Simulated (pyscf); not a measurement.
Thermochemistry of product channels of F–SiH₂• (SMILES F[SiH2]) + SiH₂ (SMILES [SiH2]) [singlet] on the doublet surface, in kcal/mol, from ωB97M-D3(BJ)/def2-TZVP energies (ideal gas, 1 atm, RRHO with modes under 100 cm⁻¹ raised to 100, one conformer, R ln 2 for rigid chiral ones). Structures and frequencies: ωB97X-D3(BJ)/def2-SVP in PySCF.

```csv
products,ΔE,ΔH(298 K),ΔG(600 K),ΔG(900 K)
H₂Si=SiH₂ (SMILES [SiH2]=[SiH2]) + F• (SMILES [F]),+65.0,+66.3,+71.6,+73.6
F–SiH•–SiH₃ (SMILES F[SiH][SiH3]),-56.3,-53.5,-33.1,-23.4
[F–Si=SiH₂]• (SMILES F[Si]=[SiH2]) + H₂ (SMILES [H][H]),-17.2,-17.4,-15.8,-15.9
F–SiH₂–SiH₂• (SMILES F[SiH2][SiH2]),-58.2,-55.4,-35.0,-25.3
[F–SiH=SiH]• (SMILES F[SiH]=[SiH]) + H₂ (SMILES [H][H]),-18.4,-18.6,-15.3,-14.5
```

These are energies of the channels, which say nothing of barriers. Left out: orbital degeneracy and the spin-orbit lowering of F.
